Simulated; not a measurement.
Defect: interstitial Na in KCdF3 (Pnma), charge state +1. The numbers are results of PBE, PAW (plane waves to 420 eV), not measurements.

Settings: 80 host sites, the relaxed PBE lattice, the Γ point alone, smearing 0.01 eV, spin-restricted, no image-charge correction. Energies are static. The charge state is imposed; whether it is stable for some Fermi level was not computed. Sites that were not tried may lie lower.

Image 2 of the converged band (several atoms move together, Na the farthest), 0.28 eV above the start, with the true forces in eV/Å:

```xyz
81
Lattice="12.564 0.000 0.000 0.000 8.779 0.000 0.000 0.000 12.352" Properties=species:S:1:pos:R:3:forces:R:3 pbc="T T T"
K      0.042     2.198     6.342    0.0547   -0.0007   -0.0435
K      0.141     2.198    12.199   -0.0137   -0.0005   -0.0096
K      6.643     2.197     6.188   -0.0073    0.0008    0.0119
K      6.573     2.198    12.224    0.0021    0.0000    0.0037
K      6.012     6.588    -0.006    0.0082   -0.0006    0.0020
K      6.023     6.587     6.273   -0.0038   -0.0004    0.0000
K     12.290     6.587    -0.031    0.0055    0.0003    0.0095
K     12.332     6.587     6.343   -0.0132    0.0001    0.0090
K      2.854     6.587     2.949   -0.0027   -0.0011   -0.0062
K      3.078     6.587     9.352   -0.0063    0.0010    0.0007
K      9.201     6.588     3.140   -0.0079   -0.0014    0.0009
K      9.088     6.587     9.126   -0.0032    0.0001    0.0034
K      4.191     2.198     3.280    0.0171   -0.0005    0.0869
K      3.264     2.197     9.149   -0.0009   -0.0007   -0.0267
K      9.506     2.197     3.030   -0.0089    0.0013   -0.0022
K      9.698     2.198     9.403   -0.0050   -0.0011   -0.0084
Cd    -0.185    -0.087     3.083   -0.0021    0.0099    0.0107
Cd     0.063    -0.019     9.296    0.0035   -0.0082   -0.0033
Cd     6.424    -0.052     3.094    0.0047   -0.0063   -0.0036
Cd     6.196     0.025     9.252    0.0064    0.0003   -0.0028
Cd     3.113     0.052     0.101   -0.0008    0.0044    0.0092
Cd     3.116    -0.009     6.062   -0.0010    0.0100    0.0093
Cd     9.385    -0.030    -0.067    0.0092   -0.0112    0.0004
Cd     9.451     0.003     6.243   -0.0018   -0.0068    0.0049
Cd     3.114     4.342     0.101   -0.0050   -0.0045    0.0106
Cd     3.116     4.404     6.063    0.0003   -0.0073    0.0061
Cd     9.385     4.427    -0.067    0.0068    0.0117    0.0052
Cd     9.451     4.392     6.243   -0.0024    0.0073    0.0037
Cd    -0.186     4.484     3.083   -0.0024   -0.0098    0.0111
Cd     0.063     4.414     9.296    0.0023    0.0078   -0.0039
Cd     6.424     4.447     3.094    0.0061    0.0064   -0.0034
Cd     6.196     4.371     9.252    0.0061   -0.0028   -0.0035
F      1.854     4.065     4.141    0.0060   -0.0904    0.0008
F      1.857     3.982    10.631   -0.0014   -0.0056   -0.0008
F      8.206     4.084     4.398    0.0016    0.0022    0.0013
F      8.031     4.037    10.516   -0.0027   -0.0011   -0.0007
F      4.506     4.605     1.883   -0.0097   -0.0041    0.0029
F      4.373     4.676     7.933   -0.0012    0.0180    0.0030
F     10.622     4.809     1.786    0.0058    0.0114    0.0064
F     10.789     4.746     8.028   -0.0082    0.0044    0.0039
F      1.207     4.695     1.310   -0.0012   -0.0230    0.0181
F      1.311     4.615     7.407   -0.0056    0.0104   -0.0064
F      7.588     4.811     1.230   -0.0042   -0.0028    0.0001
F      7.576     4.722     7.479   -0.0004   -0.0005    0.0009
F      5.070     4.031     4.897    0.0078    0.0163    0.0037
F      4.899     4.038    11.110   -0.0043    0.0021    0.0076
F     11.279     4.040     4.949   -0.0018    0.0090    0.0138
F     11.267     4.121    11.076   -0.0020   -0.0008   -0.0012
F      5.070     0.365     4.896    0.0073   -0.0183    0.0067
F      4.899     0.358    11.110   -0.0043   -0.0026    0.0085
F     11.279     0.355     4.950   -0.0029   -0.0090    0.0137
F     11.266     0.276    11.075   -0.0021    0.0001    0.0005
F      1.206     8.478     1.308   -0.0014    0.0229    0.0201
F      1.311     8.560     7.406   -0.0060   -0.0112   -0.0061
F      7.589     8.364     1.230   -0.0046    0.0024    0.0004
F      7.577     8.453     7.478   -0.0031    0.0006    0.0025
F      4.507     8.567     1.882   -0.0114    0.0055    0.0025
F      4.372     8.500     7.933   -0.0003   -0.0191    0.0007
F     10.622     8.368     1.786    0.0063   -0.0117    0.0073
F     10.789     8.426     8.028   -0.0071   -0.0036    0.0027
F      1.855     0.332     4.139    0.0056    0.0905   -0.0013
F      1.858     0.411    10.631   -0.0041    0.0067   -0.0033
F      8.205     0.312     4.399    0.0025   -0.0032    0.0006
F      8.031     0.359    10.515   -0.0025    0.0018    0.0013
F      2.814     2.197     0.922    0.0020    0.0007    0.0119
F      2.858     2.197     6.242    0.0677    0.0005    0.1223
F      9.303     2.198     0.322    0.0033   -0.0001   -0.0029
F      9.362     2.197     6.734   -0.0147    0.0012   -0.0005
F      3.288     6.587     5.612   -0.0232    0.0001   -0.0145
F      3.266     6.587    12.120   -0.0078    0.0006    0.0053
F      9.611     6.587     5.812    0.0015    0.0002   -0.0018
F      9.557     6.588    11.733    0.0005   -0.0005    0.0075
F      0.052     6.588     3.672    0.0493   -0.0003    0.0054
F      0.376     6.587     9.705   -0.0014   -0.0001   -0.0026
F      6.513     6.587     3.641   -0.0040    0.0015   -0.0055
F      6.226     6.588     9.656   -0.0049    0.0000    0.0070
F      6.592     2.198     2.625   -0.0106   -0.0004    0.0039
F      6.003     2.198     8.778   -0.0006    0.0011    0.0112
F     12.173     2.198     2.594   -0.0562    0.0009   -0.0149
F     12.461     2.197     8.970   -0.0011    0.0009   -0.0071
Na     1.678     2.199     2.964    0.0054   -0.0005   -0.3169
```
